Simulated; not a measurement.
Method: frozen-core CCSD(T)/aug-cc-pVTZ // B3LYP-D3(BJ)/def2-TZVPD.

Input for the program:
```yaml
crystal:
  periodic: [false, false, false]
  atoms:
    - { symbol: C, position_ang: [-1.286671, -0.01701, 0.027918] }
    - { symbol: C, position_ang: [-0.055442, 0.075142, -0.44206] }
    - { symbol: C, position_ang: [1.271329, 0.046427, -0.085737] }
    - { symbol: O, position_ang: [2.069617, 0.987823, 0.17706] }
    - { symbol: H, position_ang: [-2.170575, 0.019502, -0.615069] }
    - { symbol: H, position_ang: [-1.522406, -0.120496, 1.097783] }
    - { symbol: H, position_ang: [1.69415, -0.991387, -0.159894] }
basis:
  gaussian: { orbitals: aug-cc-pVTZ }
correlation:
  method: ccsd_t
total_charge: -1
```

Output:

```
Functional definition: HF
1477 factors; integrals over basis functions are off by at most 1.0e-3 eV
mean field evaluation 1: about -5173.5129 eV, gradient 2.7e1 eV
mean field evaluation 2: about -5173.5140 eV, gradient 2.7e1 eV
mean field evaluation 4: about -5175.5874 eV, gradient 4.7e0 eV
mean field evaluation 8: about -5175.6536 eV, gradient 1.9e-1 eV
mean field evaluation 16: about -5175.6463 eV, gradient 1.3e0 eV
mean field -5175.65398427 eV, -190.2017757378 hartree, gradient 2.7e-6 eV, S^2 0.000000; 0 other end points of the search recorded, 0 dependent functions left out
4 core orbitals not correlated
reference -5175.65398427 eV, -190.2017757378 hartree; 11, 11 occupied and 238, 238 virtual orbitals, 1477 factors
second order -20.12269319 eV of doubles, -0.00000000 eV of singles
cycle   1  -19.72634942 eV  change    4.0e-1 eV  update   1.3e-1
cycle   2  -20.29391945 eV  change   -5.7e-1 eV  update   4.6e-2
cycle   3  -20.45953558 eV  change   -1.7e-1 eV  update   2.4e-2
cycle   4  -20.45536227 eV  change    4.2e-3 eV  update   8.6e-3
cycle   5  -20.44559026 eV  change    9.8e-3 eV  update   3.9e-3
cycle   6  -20.44682424 eV  change   -1.2e-3 eV  update   1.6e-3
cycle   7  -20.44718393 eV  change   -3.6e-4 eV  update   7.9e-4
cycle   8  -20.44667114 eV  change    5.1e-4 eV  update   3.4e-4
cycle   9  -20.44657544 eV  change    9.6e-5 eV  update   1.7e-4
cycle  10  -20.44679591 eV  change   -2.2e-4 eV  update   1.0e-4
cycle  11  -20.44668341 eV  change    1.1e-4 eV  update   4.6e-5
cycle  12  -20.44666310 eV  change    2.0e-5 eV  update   2.0e-5
perturbative correction -1.07677505 eV, -0.0395707531 hartree
Total energy: -5197.17742242 eV, -190.9927475005 hartree
```

Cost: around 7 core-minutes (rough).
